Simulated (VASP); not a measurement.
## Relaxed cell of MnAu2: a test of cutoff and mesh

How far does the relaxed cell of MnAu2 depend on cutoff and k mesh? The starting structure is a computed structure from the Materials Project. The first relaxation on each setting starts from this cell expanded by 3 % in volume.

Calculated with VASP 6.6.1; Kohn-Sham DFT with plane waves and PAW; PBEsol.

## Step 1: Set-up

Symmetry: I4/mmm, No. 139, tetragonal system. Conventional cell: a = 3.388 Å, b = 3.388 Å, c = 8.755 Å, α = 90.00°, β = 90.00°, γ = 90.00°. Au has 5 Mn at 2.78 to 2.97 Å and 5 Au at 2.81 to 2.86 Å nearest. Nearest to Mn lie 10 Au at 2.78 to 2.97 Å. Farther neighbours are not listed.

Structure file:

```xyz
3
Lattice="-1.6941 1.6941 4.3777 1.6941 -1.6941 4.3777 1.6941 1.6941 -4.3777" Properties=species:S:1:pos:R:3 pbc="T T T"
Au    0.0000    0.0000    2.9739
Au    0.0000    0.0000    5.7814
Mn    0.0000    0.0000    0.0000
```

## Step 2: Reference relaxation

This run starts from the cell of an earlier relaxation, which isn't shown; the restart sets up the plane waves anew.

INCAR

```
SYSTEM = MnAu2
PREC = Accurate
ENCUT = 450
EDIFF = 1E-06
NELM = 100
ISMEAR = 1
SIGMA = 0.15
LREAL = .FALSE.
ALGO = Normal
GGA = PS
NBANDS = 28
ISPIN = 2
MAGMOM = 0 0 4
LASPH = .TRUE.
LMAXMIX = 4
LORBIT = 11
LWAVE = .FALSE.
LCHARG = .FALSE.
KPAR = 4
IBRION = 2
NSW = 50
ISIF = 3
EDIFFG = -0.006
```

POSCAR

```
MnAu2
1.0
   -1.6686666194      1.6686666194      4.3035025456
    1.6686666194     -1.6686666194      4.3035025456
    1.6686666194      1.6686666194     -4.3035025456
Au Mn
2 1
Direct
    0.3391269458      0.3391269458      0.0000000000
    0.6608730542      0.6608730542      0.0000000000
    0.0000000000      0.0000000000      0.0000000000
```

KPOINTS

```
Automatic mesh
0
Gamma
14 14 14
0 0 0
```

Potentials, in the order of the species: Au and Mn_pv (PBE family, release 64).

On the command line:

```
> mpirun -np 4 vasp_std
```

What it wrote:

```text
[banner, memory and clock lines left out]
running    4 mpi-ranks, on    1 nodes
 distrk:  each k-point on    1 cores,    4 groups
 distr:  one band on    1 cores,    1 groups

 POSCAR found type information on POSCAR AuMn
 POSCAR found :  2 types and       3 ions
|                                                                             |
|               ----> ADVICE to this user running VASP <----                  |
|                                                                             |
|     You enforced a specific xc type in the INCAR file but a different       |
|     [... a line on the potential file left out ...]
|     I HOPE YOU KNOW WHAT YOU ARE DOING!                                     |
|                                                                             |

 LDA part: xc-table for (Slater+PW92), standard interpolation
 POSCAR, INCAR and KPOINTS ok, starting setup
 FFT: planning ... GRIDC
 FFT: planning ... GRID_SOFT
 FFT: planning ... GRID
 WAVECAR not read
 entering main loop
       N       E                     dE             d eps       ncg     rms          rms(c)
DAV:   1     0.276574166448E+03    0.27657E+03   -0.16806E+04 27908   0.122E+03
DAV:   2    -0.846077072856E+01   -0.28503E+03   -0.26788E+03 27932   0.338E+02
DAV:   3    -0.192612856610E+02   -0.10801E+02   -0.10635E+02 30468   0.736E+01
DAV:   4    -0.193711174295E+02   -0.10983E+00   -0.10978E+00 30600   0.727E+00
DAV:   5    -0.193731125148E+02   -0.19951E-02   -0.19951E-02 29508   0.985E-01    0.164E+01
DAV:   6    -0.180822451557E+02    0.12909E+01   -0.57821E+00 29208   0.270E+01    0.110E+01
DAV:   7    -0.179168003275E+02    0.16544E+00   -0.17852E+00 29428   0.269E+01    0.890E+00
DAV:   8    -0.177422796906E+02    0.17452E+00   -0.33882E-01 29456   0.681E+00    0.396E+00
DAV:   9    -0.177333244621E+02    0.89552E-02   -0.43514E-02 31608   0.254E+00    0.166E+00
DAV:  10    -0.177353184409E+02   -0.19940E-02   -0.13053E-02 29380   0.117E+00    0.224E-01
DAV:  11    -0.177356203217E+02   -0.30188E-03   -0.10818E-03 29264   0.350E-01    0.737E-02
DAV:  12    -0.177356436197E+02   -0.23298E-04   -0.14029E-04 29828   0.850E-02    0.367E-02
DAV:  13    -0.177356434984E+02    0.12129E-06   -0.85614E-06 30148   0.215E-02
   1 F= -.17735643E+02 E0= -.17735498E+02  d E =-.177356E+02  mag=     3.9639
[...]
2 F= -.17735573E+02 E0= -.17735417E+02  d E =0.706985E-04  mag=     3.9609
[...]
3 F= -.17735631E+02 E0= -.17735481E+02  d E =0.124026E-04  mag=     3.9627
 curvature:  -0.22 expect dE=-0.308E-04 dE for cont linesearch -0.280E-04
 ZBRENT: interpolating
 opt :   0.1862  next Energy=   -17.735650 (dE=-0.655E-05)
 bond charge predicted
       N       E                     dE             d eps       ncg     rms          rms(c)
DAV:   1    -0.177357534499E+02   -0.12193E-03   -0.14810E-03 29484   0.371E-01    0.878E-02
DAV:   2    -0.177356616494E+02    0.91800E-04   -0.34578E-04 29300   0.232E-01    0.823E-02
DAV:   3    -0.177356435885E+02    0.18061E-04   -0.58091E-05 29400   0.129E-01    0.291E-02
DAV:   4    -0.177356419083E+02    0.16802E-05   -0.66332E-06 28780   0.277E-02    0.131E-02
DAV:   5    -0.177356414890E+02    0.41928E-06   -0.46669E-07 14388   0.692E-03
   4 F= -.17735641E+02 E0= -.17735494E+02  d E =0.200937E-05  mag=     3.9634
 curvature:  -0.05 expect dE=-0.232E-06 dE for cont linesearch -0.914E-07
 trial: gam= 0.00000 g(F)=  0.769E-06 g(S)=  0.376E-05 ort =-0.112E-04 (trialstep = 0.837E+00)
 search vector abs. value=  0.453E-05
 reached required accuracy - stopping structural energy minimisation
```

It took 2.7 min on 4 MPI ranks of Intel Xeon 6975P-C (Granite Rapids), shared host; peak memory 2.2 GiB; 11 min of CPU time.

The logs omit lines about the potential files and the build; timing stands in the text.

From OUTCAR (step 2):

```text
ion  position               nearest neighbor table
   1  0.339  0.339  0.000-   3 2.74   3 2.74   3 2.74   3 2.74   2 2.77   2 2.81   2 2.81   2 2.81
                             2 2.81   3 2.92
   2  0.661  0.661  0.000-   3 2.74   3 2.74   3 2.74   3 2.74   1 2.77   1 2.81   1 2.81   1 2.81
                             1 2.81   3 2.92
   3  0.000  0.000  0.000-   2 2.74   2 2.74   2 2.74   1 2.74   2 2.74   1 2.74   1 2.74   1 2.74
                             1 2.92   2 2.92

  LATTYP: Found a body centered tetragonal cell.
 ALAT       =     3.3373332388
 C/A-ratio  =     2.5790067923

 Subroutine GETGRP returns: Found 16 space group operations
 (whereof 16 operations were pure point group operations)

The static configuration has the point symmetry D_4h.

 Found    244 irreducible k-points:

   k-points           NKPTS =    244   k-points in BZ     NKDIM =    244   number of bands    NBANDS=     28

   dimension x,y,z NGX =    36 NGY =   36 NGZ =   36
   dimension x,y,z NGXF=    72 NGYF=   72 NGZF=   72

   ENCUT  =  450.0 eV  33.07 Ry    5.75 a.u.   8.49  8.49  8.49*2*pi/ulx,y,z

   NELECT =      35.0000    total number of electrons

 k-points in reciprocal lattice and weights: Automatic mesh
   0.00000000  0.00000000  0.00000000       0.000
   0.07142857  0.00000000  0.00000000       0.003
   0.14285714  0.00000000  0.00000000       0.003
   0.21428571  0.00000000  0.00000000       0.003
   0.28571429  0.00000000 -0.00000000       0.003
   0.35714286  0.00000000 -0.00000000       0.003
   0.42857143  0.00000000  0.00000000       0.003
   0.50000000  0.00000000 -0.00000000       0.001
   0.07142857  0.07142857  0.00000000       0.003
[...]
-0.42857143 -0.42857143  0.42857143       0.001
   0.50000000  0.50000000  0.50000000       0.000

 average (electrostatic) potential at core
       1 -64.5786       2 -64.5786       3 -65.3324

 E-fermi :   9.1922

 spin component 1
 k-point     1 :       0.0000    0.0000    0.0000
  band No.  band energies     occupation
    ...
     15       6.2443      1.00000
     16       6.7290      1.00000
     17       6.7290      1.00000
     18       7.1829      1.00000
     19       7.5681      1.00000
     20      11.5213     -0.00000
     21      11.8050     -0.00000
     22      18.5538      0.00000
     23      18.5538      0.00000
     24      18.8676      0.00000
    ...

 k-point     2 :       0.0714    0.0000    0.0000
  band No.  band energies     occupation
    ...
     15       6.2480      1.00000
     16       6.7216      1.00000
     17       6.9706      1.00000
     18       7.1697      1.00000
     19       7.6326      1.00000
     20      11.2205     -0.00000
     21      12.3103      0.00000
     22      17.1647      0.00000
     23      18.0765      0.00000
     24      18.2629      0.00000
    ...

 k-point     3 :       0.1429    0.0000    0.0000
  band No.  band energies     occupation
    ...
     15       6.3098      1.00000
     16       6.7040      1.00000
     17       7.1374      1.00000
     18       7.2951      1.00000
     19       7.7929      1.00000
     20      10.9222     -0.00000
     21      13.1558      0.00000
     22      15.2380      0.00000
     23      16.8631      0.00000
     24      18.0540      0.00000
    ...

 k-point     4 :       0.2143    0.0000    0.0000
  band No.  band energies     occupation
    ...
     15       6.4014      1.00000
     16       6.7067      1.00000
     17       7.1010      1.00000
     18       7.5530      1.00000
     19       7.9428      1.00000
     20      10.6130     -0.00000
     21      13.2739      0.00000
     22      14.2191      0.00000
     23      15.8710      0.00000
     24      18.1089      0.00000
    ...

 k-point     5 :       0.2857    0.0000   -0.0000
  band No.  band energies     occupation
    ...
     15       6.4772      1.00000
     16       6.8141      1.00000
     17       7.0715      1.00000
     18       7.7531      1.00000
     19       7.9728      1.00000
     20      10.1730     -0.00000
     21      11.5343     -0.00000
     22      14.5298      0.00000
     23      15.9910      0.00000
     24      18.4763      0.00000
    ...

 k-point     6 :       0.3571    0.0000   -0.0000
  band No.  band energies     occupation
    ...
     15       6.5371      1.00000
     16       7.0377      1.00000
     17       7.0679      1.00000
     18       7.8415      1.00000
     19       7.9169      1.00000
     20       9.4727     -0.01189
     21      10.0679     -0.00000
     22      14.1165      0.00000
     23      17.2962      0.00000
     24      19.1484      0.00000
    ...

  Total        0.0108101      0.0108101      0.0004119      0.0000000      0.0000000      0.0000000
  in kB        0.3614635      0.3614635      0.0137715      0.0000000      0.0000000      0.0000000
  external PRESSURE =       0.2455662 kB  Pullay stress =       0.0000000 kB

  energy-cutoff  :      450.00
  volume of cell :       47.92
      direct lattice vectors                 reciprocal lattice vectors
    -1.668502809  1.668502809  4.302897816     0.000000000  0.299669858  0.116200761
     1.668502809 -1.668502809  4.302897816     0.299669858  0.000000000  0.116200761
     1.668502809  1.668502809 -4.302897816     0.299669858  0.299669858  0.000000000

 POSITION                                       TOTAL-FORCE (eV/Angst)
 -----------------------------------------------------------------------------------
      0.00000      0.00000      2.91844        -0.000000     -0.000000     -0.002824
      0.00000      0.00000      5.68736         0.000000      0.000000      0.002824
      0.00000      0.00000      0.00000         0.000000      0.000000     -0.000000
 -----------------------------------------------------------------------------------
    total drift:                               -0.000000     -0.000000     -0.000000

  FREE ENERGIE OF THE ION-ELECTRON SYSTEM (eV)
  ---------------------------------------------------
  free  energy   TOTEN  =       -17.7356414890 eV

  energy  without entropy=      -17.7351994656  energy(sigma->0) =      -17.73549415

 reached required accuracy - stopping structural energy minimisation

 total charge
# of ion       s       p       d       tot
------------------------------------------
    1        0.631   0.429   8.681   9.742
    2        0.631   0.429   8.681   9.742
    3        0.272   6.225   4.961  11.458
--------------------------------------------------
tot          1.534   7.083  22.324  30.941

 magnetization (x)
# of ion       s       p       d       tot
------------------------------------------
    1       -0.033  -0.026   0.097   0.038
    2       -0.033  -0.026   0.097   0.038
    3        0.025   0.015   3.741   3.781
--------------------------------------------------
tot         -0.042  -0.038   3.936   3.856

[... 6 further parts left out ...]
```

CONTCAR:

```
MnAu2
   1.00000000000000
    -1.6685028091616603    1.6685028091616603    4.3028978161906766
     1.6685028091616603   -1.6685028091616603    4.3028978161906766
     1.6685028091616603    1.6685028091616603   -4.3028978161906766
  Au              Mn
     2     1
Direct
     0.3391250195685558    0.3391250195685558    0.0000000000000000
     0.6608749804314442    0.6608749804314442    0.0000000000000000
     0.0000000000000000    0.0000000000000000    0.0000000000000000
```

The cell holds one magnetic atom, so no antiferromagnetic order fits into it. The PAW data sets were made with PBE, which is usual practice but a small mismatch for other functionals. The run keeps the 16 symmetry operations of its start, so it cannot find a distortion of lower symmetry.

The reference relaxation ends at 15.972 Å³ an atom.

## Step 3: Relaxation with a cutoff of 270 eV

Against step 2 the input has ENCUT = 270. This run starts from the cell of an earlier relaxation, which isn't shown; the restart sets up the plane waves anew.

Changes to INCAR since step 2:

```diff
@@ -2,3 +2,3 @@
 PREC = Accurate
-ENCUT = 450
+ENCUT = 270
 EDIFF = 1E-06
```

POSCAR

```
MnAu2
1.0
   -1.6642659108      1.6642659108      4.2980903461
    1.6642659108     -1.6642659108      4.2980903461
    1.6642659108      1.6642659108     -4.2980903461
Au Mn
2 1
Direct
    0.3391751790      0.3391751790      0.0000000000
    0.6608248210      0.6608248210      0.0000000000
    0.0000000000      0.0000000000      0.0000000000
```

KPOINTS is that of step 2.

On the command line:

```
> mpirun -np 4 vasp_std
```

What it wrote:

```text
[banner, memory and clock lines left out]
running    4 mpi-ranks, on    1 nodes
[...]
[... a notice as in an earlier step ...]

 LDA part: xc-table for (Slater+PW92), standard interpolation
 POSCAR, INCAR and KPOINTS ok, starting setup
[...]
entering main loop
       N       E                     dE             d eps       ncg     rms          rms(c)
DAV:   1     0.190435580883E+03    0.19044E+03   -0.12627E+04 30212   0.844E+02
DAV:   2    -0.128696240340E+02   -0.20331E+03   -0.19166E+03 28392   0.260E+02
DAV:   3    -0.193183837387E+02   -0.64488E+01   -0.63883E+01 30848   0.529E+01
DAV:   4    -0.193723330845E+02   -0.53949E-01   -0.53937E-01 30140   0.481E+00
[...]
DAV:  11    -0.177502446739E+02   -0.32711E-03   -0.95109E-04 29244   0.320E-01    0.683E-02
DAV:  12    -0.177502696277E+02   -0.24954E-04   -0.11142E-04 29832   0.725E-02    0.321E-02
DAV:  13    -0.177502700457E+02   -0.41795E-06   -0.58843E-06 30188   0.183E-02
   1 F= -.17750270E+02 E0= -.17750087E+02  d E =-.177503E+02  mag=     3.9540
[... from here on, the cycles between the ionic steps are left out ...]
   2 F= -.17746473E+02 E0= -.17746227E+02  d E =0.379683E-02  mag=     3.9160
   3 F= -.17751865E+02 E0= -.17751647E+02  d E =-.159453E-02  mag=     3.9414
   4 F= -.17751863E+02 E0= -.17751647E+02  d E =-.159325E-02  mag=     3.9416
   5 F= -.17751868E+02 E0= -.17751651E+02  d E =-.463464E-05  mag=     3.9415
   6 F= -.17751868E+02 E0= -.17751651E+02  d E =-.489573E-05  mag=     3.9415
[...]
reached required accuracy - stopping structural energy minimisation
```

Run time: 2 min. Hardware: 4 MPI ranks; peak memory 1.3 GiB; 8.2 min of CPU time.

Parts of OUTCAR (step 3):

```text
  Total       -0.0072951     -0.0072951     -0.0133509      0.0000000     -0.0000000      0.0000000
  in kB       -0.2472674     -0.2472674     -0.4525283      0.0000000     -0.0000000      0.0000000
  external PRESSURE =      -0.3156877 kB  Pullay stress =       0.0000000 kB

 POSITION                                       TOTAL-FORCE (eV/Angst)
 -----------------------------------------------------------------------------------
      0.00000      0.00000      2.90778        -0.000000     -0.000000     -0.000226
      0.00000      0.00000      5.66679         0.000000      0.000000      0.000226
      0.00000      0.00000      0.00000         0.000000      0.000000      0.000000
 -----------------------------------------------------------------------------------
    total drift:                               -0.000000     -0.000000      0.000000

  FREE ENERGIE OF THE ION-ELECTRON SYSTEM (eV)
  ---------------------------------------------------
  free  energy   TOTEN  =       -17.7518681947 eV

  energy  without entropy=      -17.7512166335  energy(sigma->0) =      -17.75165101

 magnetization (x)
# of ion       s       p       d       tot
------------------------------------------
    1       -0.033  -0.027   0.099   0.039
    2       -0.033  -0.027   0.099   0.039
    3        0.024   0.016   3.721   3.761
--------------------------------------------------
tot         -0.042  -0.038   3.920   3.840

[... 2 parts as in an earlier step ...]

[... 2 further parts left out ...]
[key lines of the parts left out:]
E-fermi :   9.3928
```

With a cutoff of 270 eV the cell ends at 15.756 Å³ an atom, -1.35 % from the reference.

[end of part 1 of 2]

[Lines on the potential files, build, host, timing and source positions are cut from VASP's logs without a mark.]

[Logs are printed without paths, hosts, clocks, repeated set-up lines and the standing remarks that a program may print on its own settings, such as how far it seeks lower states.]

[Hosts, paths, dates, database ids (printed as entryN), source tags and the programs' standing remarks are cut or masked in the printed files.]
